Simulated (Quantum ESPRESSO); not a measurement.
Cs₂TlSbBr₆, space group Fm-3m (No. 225):

```
Cs2TlBr6Sb
1.0
    0.00000     5.98474     5.98474
    5.98474     0.00000     5.98474
    5.98474     5.98474     0.00000
Cs Tl Sb Br
2 1 1 6
Direct
  0.75000   0.75000   0.75000
  0.25000   0.25000   0.25000
  0.50000   0.50000   0.50000
  0.00000   0.00000   0.00000
  0.76448   0.23552   0.23552
  0.23552   0.76448   0.76448
  0.23552   0.76448   0.23552
  0.76448   0.23552   0.76448
  0.23552   0.23552   0.76448
  0.76448   0.76448   0.23552
```
Geometry: a computed entry of the Materials Project; it was not checked against measured cells. It is Cs2TlSbBr6 in Fm-3m; whether this form has been observed was not checked. Stability against distortions was not tested.

```csv
site,Wyckoff letter,site symmetry
Cs,c,-43m
Tl,b,m-3m
Sb,a,m-3m
Br,e,4mm
```

Cores are frozen. Against all-electron runs on small test molecules, this scheme's |Vzz| missed by −5 % on Br.

Q: Where does symmetry force the field gradient to vanish or to be axial, and what does PBE PAW (JTH datasets; density from pw.x of a modified build of Quantum ESPRESSO, gradients reconstructed from it by a script) give?

A: 
```csv
site,by symmetry,Vzz (a.u.),η_Q
Cs,vanishes (cubic site),0,–
Tl,vanishes (cubic site),0,–
Sb,vanishes (cubic site),0,–
Br,"axial, η = 0 (an axis of order 3 or more)",2.712,0.00
```
